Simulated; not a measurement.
Output of a run (abridged):

```
WARN dft: RAYON_NUM_THREADS=1 ignored (pool sized by the plan → 1); use --threads N
Pseudopotentials: kind: paw
Pseudopotential: Cs, paw, valence charge 9
Pseudopotential: Hg, paw, valence charge 20
Pseudopotential: Cl, paw, valence charge 7
Crystal: 10 atoms, lattice volume = 482.088 Å³
Basis set: ecut = 420 eV, 9515 PW (Γ), exchange–correlation on 72×72×240 points (8 copies of the dense FFT grid, shifted against one another)
Bands: 60, of which v1, the nominal top of the filled ones, is band 50 counted from 1 (49 counted from 0)
Symmetry: 8 space group operations
Space group: P4mm (ITA 99), of the structure as read, at distance tolerance 7.8e-5 Å
k-points: 6 of 25
Initial density: superposition of atomic densities (neutral atoms: chi_scale 0, normalization atom), corrected by the library's trained network
Initial wavefunctions: pseudopotential atomic-orbital guess
Eigensolver: davidson
Functional: x = pbe(κ = 0.804, μ = 0.2195149727645171), c = pbe(β = 0.06672455060314922)
SCF iter   1: F=—  HF=-45456.421550 eV  |F-HF|=—  |Δ(HF+E_count)|=         —  Δρ=1.73e-3  dr2=6.22e-2  ethr=1.77e-3  p=0.340 e·Å  D=1.28e-1 V/Å  ΔV_dip=-2.27 eV  dr2_dipole=4.21e-2  V_vac-E_F(+/−)=4.09/6.36 eV  ⟨swp⟩=9.7  Hψ=1686  notcnv=0
all-band conjugate gradients solve this SCF's bands
efield: sawtooth ramp at fractional position 0.9500 (placed from the atoms, in the widest stretch of the axis that holds none …
preconditioner: auto → LDOS
SCF iter   2: F=—  HF=-45458.410490 eV  |F-HF|=—  |Δ(HF+E_count)|=    1.99e0  S|Δr|=    0.00e0  Δρ=1.91e-2  dr2=7.10e0  ethr=6.22e-5  p=0.894 e·Å  D=3.36e-1 V/Å  ΔV_dip=-5.98 eV  dr2_dipole=2.05e0  V_vac-E_F(+/−)=0.35/6.33 eV  ⟨swp⟩=4.2  Hψ=1151  [...]
SCF iter   3: F=—  HF=-45456.417756 eV  |F-HF|=—  |Δ(HF+E_count)|=    1.99e0  S|Δr|=    0.00e0  Δρ=1.06e-3  dr2=1.58e-2  ethr=6.22e-5  p=0.317 e·Å  D=1.19e-1 V/Å  ΔV_dip=-2.12 eV  dr2_dipole=5.55e-3  V_vac-E_F(+/−)=4.23/6.35 eV  ⟨swp⟩=4.8  Hψ=1073  [...]
SCF iter   4: F=—  HF=-45456.421663 eV  |F-HF|=—  |Δ(HF+E_count)|=   3.91e-3  S|Δr|=    0.00e0  Δρ=1.60e-3  dr2=3.03e-2  ethr=1.58e-5  p=0.251 e·Å  D=9.44e-2 V/Å  ΔV_dip=-1.68 eV  dr2_dipole=7.84e-3  V_vac-E_F(+/−)=4.62/6.30 eV  ⟨swp⟩=2.2  Hψ=657  [...]
SCF iter   5: F=—  HF=-45456.413374 eV  |F-HF|=—  |Δ(HF+E_count)|=   8.29e-3  S|Δr|=    0.00e0  Δρ=1.89e-4  dr2=2.06e-4  ethr=1.58e-5  p=0.285 e·Å  D=1.07e-1 V/Å  ΔV_dip=-1.90 eV  dr2_dipole=2.93e-5  V_vac-E_F(+/−)=4.43/6.33 eV  ⟨swp⟩=2.2  Hψ=591  [...]
SCF iter   6: F=—  HF=-45456.413354 eV  |F-HF|=—  |Δ(HF+E_count)|=   2.03e-5  S|Δr|=    0.00e0  Δρ=8.67e-5  dr2=8.74e-5  ethr=2.06e-7  p=0.283 e·Å  D=1.06e-1 V/Å  ΔV_dip=-1.89 eV  dr2_dipole=6.70e-9  V_vac-E_F(+/−)=4.44/6.33 eV  ⟨swp⟩=2.0  Hψ=599  [...]
SCF iter   7: F=—  HF=-45456.413410 eV  |F-HF|=—  |Δ(HF+E_count)|=   5.62e-5  S|Δr|=    0.00e0  Δρ=4.30e-5  dr2=1.32e-5  ethr=8.74e-8  p=0.283 e·Å  D=1.06e-1 V/Å  ΔV_dip=-1.89 eV  dr2_dipole=2.45e-6  V_vac-E_F(+/−)=4.44/6.33 eV  ⟨swp⟩=2.0  Hψ=553  [...]
SCF iter   8: F=—  HF=-45456.413410 eV  |F-HF|=—  |Δ(HF+E_count)|=   4.52e-7  S|Δr|=    0.00e0  Δρ=2.06e-5  dr2=3.22e-6  ethr=1.32e-8  p=0.283 e·Å  D=1.06e-1 V/Å  ΔV_dip=-1.89 eV  dr2_dipole=3.22e-7  V_vac-E_F(+/−)=4.44/6.33 eV  ⟨swp⟩=2.0  Hψ=519  [...]
SCF iter   9: F=—  HF=-45456.413410 eV  |F-HF|=—  |Δ(HF+E_count)|=   3.46e-7  S|Δr|=    0.00e0  Δρ=7.59e-6  dr2=5.31e-7  ethr=3.22e-9  p=0.283 e·Å  D=1.06e-1 V/Å  ΔV_dip=-1.89 eV  dr2_dipole=1.51e-7  V_vac-E_F(+/−)=4.44/6.33 eV  ⟨swp⟩=2.0  Hψ=550  [...]
SCF iter  10: F=—  HF=-45456.413409 eV  |F-HF|=—  |Δ(HF+E_count)|=   1.09e-7  S|Δr|=    0.00e0  Δρ=3.28e-6  dr2=1.02e-7  ethr=5.31e-10  p=0.283 e·Å  D=1.06e-1 V/Å  ΔV_dip=-1.89 eV  dr2_dipole=1.03e-8  V_vac-E_F(+/−)=4.44/6.33 eV  ⟨swp⟩=2.0  Hψ=581  [...]
SCF iter  11: F=-45456.413409 eV  HF=-45456.413409 eV  |F-HF|=5.89e-10  |Δ(HF+E_count)|=   1.60e-8  S|Δr|=    0.00e0  Δρ=1.06e-6  dr2=7.24e-9  ethr=1.00e-10  p=0.283 e·Å  D=1.06e-1 V/Å  ΔV_dip=-1.89 eV  dr2_dipole=2.27e-10  V_vac-E_F(+/−)=4.44/6.33 [...]
WARN: efield: at this solve's end the planar-averaged density reaches 1.00e-4 e/Å³ inside the ramp window [0.8938, 0.1062] (bound 1e-5 e/Å³) …
SCF 1 converged in 11 iterations: F = -45456.413409 eV  dr2 = 7.24e-9
SCF converged after 11 iterations
Stability not checked (fill_not_monotonic)
Free energy (F): -45456.413409 eV
Harris-Foulkes:  -45456.413409 eV  (|F-HF|=5.89e-10)
Internal energy: -45456.451743 eV  (E = F + TS)
E sigma→0 (E₀):  -45456.426187 eV
Entropy (-TS):   0.038333 eV (3.833 meV/atom)
Fermi energy:    0.700672 eV
Dipole field:    D = 0.106147 V/Å  (p = 0.282794 e·Å, saw-weighted, corrected)
Work function:   Φ+ = 4.4395 eV   Φ− = 6.3296 eV
Levels:          The Fermi level and band energies are counted from a zero that moves with the ramp; work functions are not
Vacuum region:   at the solve's end the planar-averaged density reaches 1.00e-4 e/Å³ inside the ramp window [0.8938, 0.1062] (bound 1e-5 e/Å³)
--- Per-component energies (eV) ---
  E_band       = -1644.076189
  E_kinetic    = 2457.957723
  E_local      = -28826.706152  (includes V_loc(G=0)·N_el)
  E_nonlocal   = 381.496622
  E_hartree    = 13374.915095
  E_xc         = -1431.382130
  E_vxc        = -1508.493930  (∫ρ·V_xc dr)
  E_paw        = -33978.075532  (= ΣΔE_a)
  E_vpaw       = -903.164306  (= ΣTr[D̂ρ^β])
  E_aug_tail   = 0.002361  (compensation charges beyond the density's cutoff)
  E_efield     = 0.015009  (sawtooth field / dipole correction)
  E_vefield    = 5.000920  (∫n·V_field dr)
  E_ewald      = 2565.325263
  E_smearing   = 0.038333  (= −TS)
  E_closure    = 0.000000  (closes the sum)
  Σ components = -45456.413409   (vs F -45456.413409, Δ=0.00e0)
--- Forces (eV/Å), atoms counted from 1 ---
  atom   1  Cs    -0.00000000     0.00000000    -0.08647142
  atom   2  Cs    -0.00000000     0.00000000    -0.23408842
  atom   3  Hg     0.00000000     0.00000000    -0.29138157
  atom   4  Hg     0.00000000     0.00000000     0.18979079
  atom   5  Cl     0.00000000     0.00000000    -0.22085459
  atom   6  Cl    -0.00000000     0.00000000     0.08044406
  atom   7  Cl     0.00000000     0.00000000    -0.22085459
  atom   8  Cl     0.00000000     0.00000000     0.04517022
  atom   9  Cl     0.00000000     0.00000000     0.69287768
  atom  10  Cl     0.00000000     0.00000000     0.04517022
  max |Σ_I F_I| component: 1.98e-4 eV/Å
--- Band table (eV; the first three rows and the last of 6) ---
  k-point 0: bands = ["-112.9747", "-112.6808", "-61.4711", "-61.4711", "-61.4523", "-61.2039", "-61.2039", "-61.1472", "-19.7304", "-18.8797", "-13.6847", "-13.5227", "-13.2085", "-13.0889", "-13.0850", "-12.7467", "-6.6151", "-6.5172", "-6.5172", [...]
  k-point 1: bands = ["-112.9747", "-112.6808", "-61.4711", "-61.4711", "-61.4523", "-61.2039", "-61.2039", "-61.1472", "-19.7282", "-18.8768", "-13.6253", "-13.4630", "-13.2171", "-13.0935", "-13.0874", "-12.7533", "-6.6175", "-6.5201", "-6.5034", [...]
  k-point 2: bands = ["-112.9747", "-112.6808", "-61.4711", "-61.4711", "-61.4523", "-61.2039", "-61.2039", "-61.1472", "-19.7248", "-18.8722", "-13.5168", "-13.3552", "-13.2424", "-13.1045", "-13.0916", "-12.7643", "-6.6183", "-6.5266", "-6.4806", [...]
  k-point 5: bands = ["-112.9747", "-112.6808", "-61.4711", "-61.4711", "-61.4523", "-61.2039", "-61.2039", "-61.1472", "-19.7202", "-18.8664", "-13.3176", "-13.2447", "-13.1992", "-13.1067", "-13.1019", "-12.7674", "-6.6404", "-6.6249", "-6.5993", [...]
```

The structure:

```
CELL_PARAMETERS angstrom
      5.20343     0.00000     0.00000
      0.00000     5.20343     0.00000
      0.00000     0.00000    17.80520
ATOMIC_POSITIONS crystal
  Cs 0.00000 0.00000 0.42694
  Cs 0.00000 0.00000 0.71918
  Hg 0.50000 0.50000 0.28082
  Hg 0.50000 0.50000 0.57306
  Cl 0.00000 0.50000 0.28082
  Cl 0.50000 0.50000 0.42694
  Cl 0.50000 0.00000 0.28082
  Cl 0.00000 0.50000 0.57306
  Cl 0.50000 0.50000 0.71918
  Cl 0.50000 0.00000 0.57306
```

Write an input that gives this output.

Other spellings and defaults could give the same log, and not every line can be read from it. The input that was run (DFT, PBE, plane waves, default PAW files):

Input for the program:
```yaml
# CsHgCl3
crystal:
  lattice:
    - [5.203430, 0.000000, 0.000000]
    - [0.000000, 5.203430, 0.000000]
    - [0.000000, 0.000000, 17.805200]
  atoms:
    - { symbol: Cs, position: [0.000000, 0.000000, 0.426937] }
    - { symbol: Cs, position: [0.000000, 0.000000, 0.719183] }
    - { symbol: Hg, position: [0.500000, 0.500000, 0.280817] }
    - { symbol: Hg, position: [0.500000, 0.500000, 0.573063] }
    - { symbol: Cl, position: [0.000000, 0.500000, 0.280817] }
    - { symbol: Cl, position: [0.500000, 0.500000, 0.426937] }
    - { symbol: Cl, position: [0.500000, 0.000000, 0.280817] }
    - { symbol: Cl, position: [0.000000, 0.500000, 0.573063] }
    - { symbol: Cl, position: [0.500000, 0.500000, 0.719183] }
    - { symbol: Cl, position: [0.500000, 0.000000, 0.573063] }
basis:
  ecutwfc: 420.0
kpoints:
  mp_grid: { grid: [5, 5, 1] }
hamiltonian:
  xc: pbe
  pseudopotentials: { kind: paw }
efield:
  axis: 3
  dipole_correction: true
scf:
  occupations: { method: cold, width: 0.272 }
output:
  forces: true
  eigenvalues: true
```

The starting cell was generated: these elements placed on a structure prototype, without a prior relaxation; it need not be a known phase or ordering of this composition. The slab is cut from that crystal, and its faces are unrelaxed. Spin-orbit coupling is off. Spin polarisation is off, though cut faces can carry moments; the slab shows no gap.

The program is an electronic-structure code.
